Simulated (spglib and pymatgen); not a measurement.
This cell was written in a non-standard basis with a shifted origin.

```xyz
26
Lattice="3.6928 6.3962 0.0000 0.0000 4.2641 -5.6893 -3.6928 2.1321 5.6893" Properties=species:S:1:pos:R:3 pbc="T T T"
Fe    -0.8595     7.0944     5.1259
Fe    -0.9263     4.9623    -0.5634
Fe     0.9535     8.2183    -0.5634
H     -0.4989     2.6220    -1.5812
H     -2.7393     2.2385     4.1081
H     -1.2869     4.7541     4.1081
H      0.9535     3.5079     0.3679
H     -1.2459     7.3175     0.3679
H     -0.5399     0.9213     0.3679
O      2.3520     6.8550     0.0112
O      2.3764     9.4903    -1.2382
O     -0.4693     9.4903    -1.2382
O      0.9535     6.0476    -4.5192
O      0.9535     7.4586    -2.5393
O     -0.4450     6.8550     0.0112
O     -0.3150    11.0441     1.3260
O     -0.2684     5.3421    -2.5393
O      0.9535    11.9547    -1.2382
O     -1.4708     4.6479     1.3260
O     -2.7393     3.9156     3.4202
O      0.9535     8.8470     1.3260
O      0.9535     4.4328     0.0112
O     -1.5174     7.4742     3.1500
P     -2.7393     3.9155     1.8807
Pb     0.9535     6.0476     2.1748
S      0.9535     6.0476    -3.0411
```

### Question
Find the space group, the conventional cell and the occupied Wyckoff positions.

### Answer
Trigonal, point group 3m, Pearson symbol hR26; the primitive cell holds 26 atoms. Sites, in one of the equivalent choices of origin:

Space group R3m, hexagonal axes (No. 160); a = b = 7.3857 Å, c = 17.0678 Å, α = β = 90.00°, γ = 120.00°

| atom | site | symmetry | x | y | z |
|---|---|---|---|---|---|
| Fe | 9b | .m | 0.3273 | 0.1636 | 0.1712 |
| H | 9b | .m | 0.0637 | 0.5319 | 0.2258 |
| H | 9b | .m | 0.2022 | 0.4045 | 0.1116 |
| P | 3a | 3m | 0.0000 | 0.0000 | 0.3144 |
| Pb | 3a | 3m | 0.0000 | 0.0000 | 0.9983 |
| S | 3a | 3m | 0.0000 | 0.0000 | 0.6927 |
| O | 3a | 3m | 0.0000 | 0.0000 | 0.6061 |
| O | 3a | 3m | 0.0000 | 0.0000 | 0.4046 |
| O | 9b | .m | 0.4461 | 0.2230 | 0.0554 |
| O | 9b | .m | 0.2290 | 0.1145 | 0.2819 |
| O | 9b | .m | 0.5404 | 0.0809 | 0.2049 |
| O | 9b | .m | 0.1284 | 0.2569 | 0.1317 |

Structure: Materials Project mp-735523, relaxed with DFT. By spglib and pymatgen, symprec 0.01 Å.
